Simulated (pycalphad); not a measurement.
Source of the numbers: pycalphad with the COST 507 light-alloy database (1999); pressure 1 atm. The data set is of 1999 and partly superseded. Phase fractions are per mole of atoms.

Task: Give the equilibrium state of Sn-57.5Al (at.%) at 287 °C.

Result: 
```
T = 560.00 K, P = 101325 Pa, N = 1 mol of atoms
G = -24121 J/mol, H = 10563 J/mol, S = 61.93 J/(mol K)  (SER reference)
chemical potentials (J/mol): Sn -32176, Al -18166
phase             fraction      x(Sn)      x(Al)
FCC_A1              0.5579   0.000114     0.9999
LIQUID              0.4421     0.9611     0.0389
```

Task: Give the equilibrium state of Sn-57.5Al (at.%) at 167 °C.

Result: fcc, fraction 0.573, with >99.99 Al at.%; bct (Sn), fraction 0.427, with 0.43 Al at.%.

FCC_A1 is fcc.
